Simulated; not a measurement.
Input (B3LYP/6-31G* with LANL2DZ past Ar): The .json file joins the Basis Set Exchange's 6-31G* for atoms up to Ar and LANL2DZ past it.

Input for the program:
```yaml
crystal:
  periodic: [false, false, false]
  atoms:
    - {symbol: Cl, position_ang: [-0.54781621, -1.79380039, 0.01346452]}
    - {symbol: Ge, position_ang: [0.52208266, 0.00112466, -0.00071052]}
    - {symbol: Cl, position_ang: [-0.55557400, 1.79142350, -0.01196288]}
    - {symbol: H, position_ang: [2.05098854, 0.00441818, -0.00279124]}
basis:
  gaussian:
    orbitals: 6-31Gs+LANL2DZ.json
hamiltonian:
  xc: {name: B3LYP}
total_charge: 1
phonons: {temperatures: {t_min: 298.15, t_max: 298.15, t_step: 100}}
```

Which harmonic wavenumbers does it give?

151, 424, 435, 491, 690, 2170 cm⁻¹ (unscaled; negative means imaginary).
